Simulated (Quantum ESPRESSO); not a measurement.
Field gradients of LiLaSO from a PBE PAW density (pw.x of a modified build of Quantum ESPRESSO, JTH datasets) with the all-electron reconstruction of Petrilli and co-workers. The input of pw.x:

```
&CONTROL
  calculation = 'scf'
  prefix = 'x'
  pseudo_dir = './pseudo'
  outdir = './out'
  tprnfor = .true.
/
&SYSTEM
  ibrav = 0
  nat = 8
  ntyp = 4
  ecutwfc = 60
  ecutrho = 240
  occupations = 'fixed'
  nbnd = 30
/
&ELECTRONS
  conv_thr = 1e-11
/
ATOMIC_SPECIES
Li 6.940 Li.GGA_PBE-JTH.UPF
La 138.905 La.GGA_PBE-JTH.UPF
S 32.060 S.GGA_PBE-JTH.UPF
O 15.999 O.GGA_PBE-JTH.UPF
CELL_PARAMETERS angstrom
    4.021410000000     0.000000000000     0.000000000000
    0.000000000000     4.021410000000     0.000000000000
    0.000000000000     0.000000000000     8.772090000000
ATOMIC_POSITIONS crystal
Li     0.500000000000     0.500000000000     0.500000000000
Li     0.000000000000     0.000000000000     0.500000000000
La     0.000000000000     0.500000000000     0.862779916736
La     0.500000000000     0.000000000000     0.137220083264
S      0.500000000000     0.000000000000     0.661240000000
S      0.000000000000     0.500000000000     0.338760000000
O      0.000000000000     0.000000000000     0.000000000000
O      0.500000000000     0.500000000000     0.000000000000
K_POINTS automatic
6 6 3 0 0 0
```
The cell was made here from a computed Materials Project entry: La3 and its equivalents moved by 0.04 Å along (0.00, 0.00, 1.00), space group kept. The parent is LiLaSO in P4/nmm; whether this form has been observed was not checked. Stability against distortions was not tested. The run has no spin polarisation.

Vzz is the sum of three terms, each taken along its main axis: the smooth valence density, the ions (nucleus and frozen core) with the augmentation charges of all other spheres, and the all-electron minus smooth density in the atom's own sphere. The split hangs on the datasets.  Cores are frozen. Against all-electron runs on small test molecules, this scheme's |Vzz| missed by −3 % on S, −2 to +6 % on O. La had no test against all-electron runs. Spin–orbit coupling is left out, a limit on La.

| site | smooth valence density | ions and other spheres | own sphere | Vzz (a.u.) |
|---|---|---|---|---|
| La (atoms 3, 4) | 0.155 | -0.157 | ? | ? |
| S (atoms 5, 6) | -0.104 | 0.101 | ? | ? |
| O (atoms 7, 8) | 0.351 | -0.346 | ? | ? |

Q: Complete the blanks.

A: 
- La (atoms 3, 4), own sphere: 1.134
- La (atoms 3, 4), Vzz (a.u.): 1.132
- S (atoms 5, 6), own sphere: -0.068
- S (atoms 5, 6), Vzz (a.u.): -0.071
- O (atoms 7, 8), own sphere: 0.030
- O (atoms 7, 8), Vzz (a.u.): 0.035
